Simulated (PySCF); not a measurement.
All values below come from B3LYP-D3(BJ)/def2-TZVP in PySCF. Isolated molecules, 0 K electronic values unless said otherwise. B3LYP has the VWN-RPA correlation part, as in Gaussian. 

Reference species (SMILES): `C=BC` (neutral, multiplicity 1).

The LUMO is -0.91 eV, the HOMO–LUMO gap is 5.06 eV and the HOMO is -5.97 eV.

Changed species: `[H]/B=C/C`.

### Question
What does the change do to the LUMO, HOMO–LUMO gap and HOMO?

### Answer
the LUMO drops by 0.69 eV, to -1.60 eV; the HOMO–LUMO gap falls by 0.59 eV, to 4.47 eV; the HOMO falls by 0.10 eV, to -6.07 eV.
